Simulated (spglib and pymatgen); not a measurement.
Space group P6₄22 (No. 181); a = b = 7.1443 Å, c = 6.4398 Å, α = β = 90.00°, γ = 120.00°

| atom | site | symmetry | x | y | z |
|---|---|---|---|---|---|
| Ce | 3d | 222 | 0.5000 | 0.0000 | 0.5000 |
| P | 3c | 222 | 0.5000 | 0.0000 | 0.0000 |
| O | 12k | 1 | 0.4466 | 0.1370 | 0.1459 |

### Question
List the strongest reflections for Cu Kα radiation (λ = 1.54184 Å).

### Answer
Simulated powder pattern, Cu Kα, λ = 1.54184 Å (kinematic, ideal powder, no thermal factors, no anomalous dispersion; the 30 strongest lines at most, above 1 %, up to 2θ = 90°):

| 2θ (°) | I/Imax (%) | hkl |
|---|---|---|
| 14.32 | 100 | (1 0 -1 0) |
| 19.90 | 60 | (1 0 -1 1) |
| 24.93 | 21 | (1 1 -2 0) |
| 28.58 | 14 | (1 1 -2 1) |
| 28.86 | 96 | (2 0 -2 0) |
| 31.32 | 75 | (1 0 -1 2) |
| 37.61 | 25 | (1 1 -2 2) |
| 41.06 | 36 | (2 1 -3 1) |
| 42.09 | 11 | (0003) |
| 43.90 | 4.7 | (3 0 -3 0) |
| 44.68 | 4.8 | (1 0 -1 3) |
| 46.22 | 20 | (3 0 -3 1) |
| 48.09 | 47 | (2 1 -3 2) |
| 51.14 | 15 | (2 2 -4 0) |
| 51.84 | 15 | (2 0 -2 3) |
| 52.71 | 25 | (3 0 -3 2) |
| 55.41 | 11 | (3 1 -4 1) |
| 59.31 | 8.0 | (1 0 -1 4) |
| 59.79 | 10 | (4 0 -4 0) |
| 61.20 | 18 | (3 1 -4 2) |
| 63.37 | 6.9 | (1 1 -2 4) |
| 67.58 | 6.4 | (3 2 -5 1) |
| 68.32 | 4.9 | (2 2 -4 3) |
| 71.09 | 15 | (2 1 -3 4) |
| 71.38 | 5.0 | (4 1 -5 1) |
| 72.82 | 12 | (3 2 -5 2) |
| 74.81 | 8.2 | (3 0 -3 4) |
| 76.51 | 11 | (4 1 -5 2) |
| 82.08 | 9.9 | (3 1 -4 4) |
| 82.50 | 11 | (4 2 -6 0) |

The structure is the DFT-relaxed one (GGA, GGA+U or r2SCAN) of Materials Project entry mp-557624. (spglib and pymatgen; tolerance 0.01 Å.)
